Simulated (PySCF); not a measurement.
Gas-phase reaction: AlHCl2 + AlClF2 + Cl → 2 AlCl2F + H

Method: PySCF energies plus ideal-gas RRHO corrections (1 bar). † marks an energy on the PBE0/def2-TZVP geometry and frequencies. Open shells (unrestricted): Cl (multiplicity 2), H (multiplicity 2); the rest are closed-shell singlets. Spin-orbit splitting is ignored; it lowers the true energy and changes the entropy of Cl. AlHCl2: computed as isolated molecules; such fragments, hydroxides, amides, oligomers or adducts are transient or little studied in the gas.

BLYP/def2-TZVP† gives ΔH°(298 K) = -114 kJ.

### Question
What do ωB97X-V/def2-TZVP†, ωB97M-V/def2-TZVP†, M06-2X/def2-TZVP† give?

### Answer
ωB97X-V/def2-TZVP†: -135 kJ; ωB97M-V/def2-TZVP†: -138 kJ; M06-2X/def2-TZVP†: -143 kJ. For scale, ΔH°(298 K) is -114 kJ at this level, -138 kJ at ωB97M-V/def2-TZVP†, and runs from -166 to -48 kJ over the 20 levels computed.
